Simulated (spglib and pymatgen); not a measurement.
## NaPrS2 structure problem

A powder of NaPrS₂ is trigonal.

Simulated powder pattern, Mo Kα, λ = 0.71073 Å (kinematic, ideal powder, no thermal factors, no anomalous dispersion; the 18 strongest lines at most, above 1 %, up to 2θ = 45°):

| 2θ (°) | I/Imax (%) |
|---|---|
| 6.12 | 61 |
| 11.52 | 38 |
| 12.05 | 24 |
| 12.25 | 8.0 |
| 13.98 | 100 |
| 15.27 | 17 |
| 18.29 | 15 |
| 19.69 | 39 |
| 19.95 | 37 |
| 20.64 | 20 |
| 23.26 | 10 |
| 24.23 | 21 |
| 28.17 | 13 |
| 31.42 | 19 |
| 31.75 | 18 |
| 34.46 | 7.1 |
| 34.61 | 14 |
| 42.57 | 6.9 |

Q: Assign Miller indices and find the cell.

A: Centring R, a = 4.1560 Å, b = 4.1560 Å, c = 19.9792 Å, α = 90.00°, β = 90.00°, γ = 120.00°. Lines: 6.12° (0003), 11.52° (1 0 -1 1), 12.05° (0 1 -1 2), 12.25° (0006), 13.98° (1 0 -1 4), 15.27° (0 1 -1 5), 18.29° (1 0 -1 7), 19.69° (1 1 -2 0), 19.95° (0 1 -1 8), 20.64° (1 1 -2 3), 23.26° (1 1 -2 6), 24.23° (0 2 -2 4), 28.17° (2 0 -2 8), 31.42° (2 1 -3 4), 31.75° (1 1 -2 12), 34.46° (3 0 -3 0), 34.61° (1 2 -3 8), 42.57° (1 3 -4 4). The structure behind the pattern has space group R-3m, hexagonal axes (No. 166); the lines alone need not fix it.

Coordinates from mp-1220912 of the Materials Project (computed, not measured). Worked out with spglib and pymatgen to 0.01 Å.
